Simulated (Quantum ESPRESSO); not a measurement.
Field gradients of BeTe from PBE PAW (JTH datasets; density from pw.x of a modified build of Quantum ESPRESSO, gradients reconstructed from it by a script), 20 Ha, k-mesh 7×7×7 through Γ:

```
CELL_PARAMETERS angstrom
      0.00000     2.88809     2.80315
      2.80315     0.00000     2.80315
      2.80315     2.88809     0.00000
ATOMIC_POSITIONS crystal
  Be 0.00000 0.00000 0.00000
  Te 0.75000 0.75000 0.75000
```
The cell was made here from a computed Materials Project entry: strained by +2 % along the cube axis and by -1 % across it, atoms relaxed (PBE without dispersion, pw.x of Quantum ESPRESSO, symmetry kept). The parent is BeTe in F-43m; whether this form has been observed was not checked. Stability against distortions was not tested.

Vzz is the sum of three terms, each taken along its main axis: the smooth valence density, the ions (nucleus and frozen core) with the augmentation charges of all other spheres, and the all-electron minus smooth density in the atom's own sphere. The split hangs on the datasets.  Cores are frozen. Te had no test against all-electron runs. Spin–orbit coupling is left out, a limit on Te.

```
site         smooth valence density  ions and other spheres  own sphere  Vzz (a.u.)
-----------  ----------------------  ----------------------  ----------  ----------
Te (atom 2)                  -0.001                   0.002           ?           ?
```

Fill in the missing entries.


- Te (atom 2), own sphere: 0.190
- Te (atom 2), Vzz (a.u.): 0.191
